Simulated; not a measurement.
Input for the program: R-r2SCAN/def2-TZVPP on C2H6GeO (SMILES C=[CH][GeH2][OH]), a point of a torsion scan.

Input for the program:
```yaml
crystal:
  periodic: [false, false, false]
  atoms:
    - {symbol: C, position_ang: [1.73487843, -0.32550870, 0.01532570]}
    - {symbol: C, position_ang: [0.75177052, 0.42569304, -0.45103525]}
    - {symbol: Ge, position_ang: [-1.03601365, 0.47479243, 0.36148329]}
    - {symbol: O, position_ang: [-1.75616469, -1.11592247, 0.33263488]}
    - {symbol: H, position_ang: [1.59621798, -0.95154207, 0.88392203]}
    - {symbol: H, position_ang: [2.71375088, -0.35746381, -0.44056174]}
    - {symbol: H, position_ang: [0.92212106, 1.04553213, -1.32168899]}
    - {symbol: H, position_ang: [-1.94366659, 1.42506048, -0.39147066]}
    - {symbol: H, position_ang: [-1.06537852, 0.75327409, 1.83212514]}
    - {symbol: H, position_ang: [-1.76858580, -1.58045874, -0.50114852]}
basis:
  gaussian:
    orbitals: def2-TZVPP
hamiltonian:
  xc: {name: r2SCAN}
scf: {lower_state_search: off}
```

It printed:

```
WARN dft: RAYON_NUM_THREADS=1 ignored (pool sized by the plan → 1); use --threads N
Functional definition: r2SCAN
these checks for a lower state are left out or cut short: stability, starts, cluster_reference, orbital_swaps, neighbouring_geometries, increment
integrals: 0.14 GiB planned
1223 factors; their error is unknown
mean field: 1.02 GiB planned
mean field evaluation 1: about -60723.9270 eV, gradient 8.0e1 eV
mean field evaluation 2: about -60696.2522 eV, gradient 1.4e2 eV
mean field evaluation 4: about -60735.6525 eV, gradient 1.1e1 eV
mean field evaluation 8: about -60735.9312 eV, gradient 3.5e-1 eV
mean field evaluation 16: about -60735.9135 eV, gradient 6.4e-4 eV
mean field -60735.91345295 eV, -2232.0036511152 hartree, gradient 7.0e-6 eV, S^2 0.000000; 0 other end points of the search recorded, 0 dependent functions left out
reference -60735.91346462 eV, -2232.0036515439 hartree; 29, 29 occupied and 196, 196 virtual orbitals, 1223 factors
Total energy: -60735.91346462 eV, -2232.0036515439 hartree
Checks for a lower state left out: stability, starts, cluster_reference, orbital_swaps, neighbouring_geometries, increment
```

The run converged.

Cost: about 7 core-seconds (a rough figure).
